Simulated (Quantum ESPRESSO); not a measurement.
**Converging the SCF threshold: Ir (Fm-3m, 1 atom in the cell)**

```xyz
1
Lattice="-1.9104 0.0000 1.9104 0.0000 1.9104 1.9104 -1.9104 1.9104 0.0000" Properties=species:S:1:pos:R:3 pbc="T T T"
Ir     0.0000     0.0000     0.0000
```

Method of the run: PBE, PseudoDojo standard norm-conserving (PBE) pseudopotentials (plane waves; Quantum ESPRESSO).

Base settings: ecutwfc = 70 Ry; occupations = smearing; smearing = gauss; degauss = 0.0073499 Ry; potentials = {Ir: Ir.upf}; K_POINTS = automatic 15 15 15 0 0 0; conv_thr = 1e-11 Ry; mixing_beta = 0.7.

The mesh stays at the base's, so the ladder's end is converged at best in this setting alone.

The count of work is k-points × plane waves × bands × iterations; it is no time. 

The starting cell has typed, rounded lattice constants, without a prior relaxation at this level. Its lattice was rescaled by up to half a per cent. Spin polarisation is off. In the base run, with a pressure of about 14 GPa the cell is away from its equilibrium volume at this level.

| conv_thr | free energy less the last step's (meV/atom) | count of work / last |
|---|---|---|
| 0.0073 Ry | 15.63 | 0.25 |
| 0.00073 Ry | 0.15 | 0.38 |
| 7.3e-05 Ry | 0.15 | 0.38 |
| 7.3e-06 Ry | 0.01 | 0.50 |
| 7.3e-07 Ry | 0.00 | 0.62 |
| 7.3e-08 Ry | 0.00 | 0.62 |
| 7.3e-09 Ry | 0.00 | 0.75 |
| 1e-11 Ry | 0.00 | 0.88 |
| 7.3e-12 Ry | 0.00 | 0.88 |
| 7.3e-14 Ry | 0.00 | 1.0 |

Coarsest conv_thr that holds the free energy within 0.5 meV/atom of the last step, with all finer ones: 0.00073 Ry, at 0.38 of the last step's count of work; the step before is off by 16 meV/atom.
